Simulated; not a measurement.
A thermal frame of Ge (diamond structure), cell Ge64, with the crystal as the starting point, held near 10 GPa, above the pressure where another phase becomes the stable one in the real material [in the run: it stayed crystalline]. Method: PBE (plane waves, PAW).

```yaml
plane_wave_cutoff: 420 eV
k-points: Γ only
spin: not polarised; no spin-orbit coupling
```

A check of the k-sampling: on the last frame of the same run a denser mesh moved the PBE forces by 0.058 eV/Å rms, the static pressure by -0.15 GPa and the free energy by -140 meV/atom.

```xyz
64
Lattice="11.0515 0.0000 0.0000 0.0000 11.0515 0.0000 0.0000 0.0000 11.0515" Properties=species:S:1:pos:R:3:forces:R:3 pbc="T T T"
Ge   -0.0255   -0.0966    2.9371  -0.068  -0.156  -0.374
Ge    1.5641    4.2180    1.4931  -0.560  -0.317   0.035
Ge    0.0865    2.7720    0.1674   0.382   0.256   0.189
Ge    1.4563    1.3220    4.1619  -0.622   0.569   0.300
Ge    2.8687    0.0512    0.2670  -0.797  -0.127  -0.512
Ge    4.2167    4.2288    4.1404   0.174  -0.170   0.870
Ge    2.8356    2.7215    2.8497   0.292   0.410  -0.155
Ge    4.3211    1.4589    1.4703  -0.217   0.213   0.161
Ge    0.1438    0.0923    8.1683   0.235   0.534   0.236
Ge    1.5969    4.0337    6.9458  -1.079   0.022  -0.063
Ge    0.0715    2.9877    5.3423   0.993  -1.205   0.970
Ge    1.3472    1.2926    9.8440   0.937   0.202   0.119
Ge    2.9360    0.0798    5.5422  -0.654   0.201  -0.062
Ge    4.4065    4.0365    9.7099  -0.701   0.775  -0.717
Ge    2.8175    2.7090    8.4397   0.229  -0.883   0.407
Ge    4.2361    1.4324    6.9331  -0.012   1.266  -0.032
Ge    0.1351    5.6577    2.8138  -0.250   0.243  -0.973
Ge    1.4163    9.6555    1.5404  -0.064  -0.381  -0.574
Ge    0.2590    8.3375   -0.2244  -0.202   1.022   0.785
Ge    1.4118    6.8470    4.3990   0.273   0.369   0.385
Ge    3.1090    5.4103    0.1587  -0.891   0.119  -1.646
Ge    4.1760    9.7161    4.1970   0.630  -1.263  -0.686
Ge    2.7428    8.1761    2.8554   0.681  -0.261   0.346
Ge    4.3153    6.8682    1.4511   0.420   1.313   0.950
Ge    0.1657    5.3910    8.3102   0.178   0.187   0.359
Ge    1.4634    9.7799    6.8222   0.743  -0.535   0.366
Ge   -0.0282    8.3968    5.5924   0.058  -0.898   0.461
Ge    1.6139    6.7988    9.7115   0.372  -1.058  -0.065
Ge    2.9361    5.5195    5.7854   0.198   0.365  -1.402
Ge    4.0589    9.6699    9.8447   0.348   0.424  -0.350
Ge    2.7867    8.3579    8.3439   0.068  -0.435  -0.841
Ge    4.3395    6.9871    6.9895  -0.272   0.478   0.585
Ge    5.6088    0.0678    2.8673   0.090   0.344   0.497
Ge    7.1511    4.0592    1.4574   0.527   0.165   0.043
Ge    5.7095    2.7426    0.0614   0.904  -0.283  -0.042
Ge    6.9344    1.4928    4.3101  -0.176  -0.732   0.437
Ge    8.4517    0.0340   -0.2170   0.247  -0.120  -0.115
Ge    9.6934    4.2548    4.0150  -0.104   0.016  -0.360
Ge    8.4663    2.5428    2.8653  -0.495   0.729  -0.512
Ge    9.7801    1.2368    1.3742   0.184   0.074   0.231
Ge    5.3813   -0.0232    8.3053   0.865  -0.663   0.882
Ge    7.1466    4.4188    6.9559   0.321  -0.516  -0.383
Ge    5.6905    2.9873    5.6958  -0.772   0.015  -0.377
Ge    6.9375    1.3830    9.5448  -0.179  -0.118   0.241
Ge    8.2213   -0.0245    5.6851   0.745   0.771   0.010
Ge    9.8093    4.0374    9.7255   0.174   0.341  -0.129
Ge    8.3616    2.8442    8.3025   0.280  -0.533  -0.768
Ge    9.8593    1.4893    6.8430  -1.120   0.576  -0.518
Ge    5.7619    5.5117    2.7990  -0.300  -0.176  -0.013
Ge    7.0327    9.9724    1.3705   0.233  -0.410  -0.133
Ge    5.5964    8.4999    0.1789  -0.005  -0.974  -0.201
Ge    7.0583    7.0336    4.0981  -0.432  -0.066   0.381
Ge    8.6103    5.5160    0.0728  -1.024  -0.638   0.384
Ge    9.5152    9.6085    4.2350  -0.065   0.294  -0.216
Ge    8.3031    8.3542    2.5809   0.458   0.110  -0.095
Ge    9.8830    7.0931    1.2284   0.499  -0.061   1.079
Ge    5.7113    5.5961    8.3513  -0.299   0.432   1.152
Ge    6.9238    9.6247    7.0808   0.395   0.390   0.947
Ge    5.6921    8.3746    5.6113  -0.720  -0.397  -1.516
Ge    7.0114    6.8840   10.0075  -0.620   0.279  -0.366
Ge    8.5055    5.7186    5.4610  -0.222  -0.128   0.082
Ge    9.8676    9.6839    9.3921  -0.373  -0.279   1.142
Ge    8.3117    8.1881    8.4629  -0.432  -0.168  -0.359
Ge    9.7739    6.8812    7.0950   0.597   0.446  -0.476
```

### Question
At which temperature was this frame sampled?
A. 840 K
B. 490 K
C. 290 K
D. 170 K

### Answer
C, 290 K. The rms force component is 0.56 eV/Å.
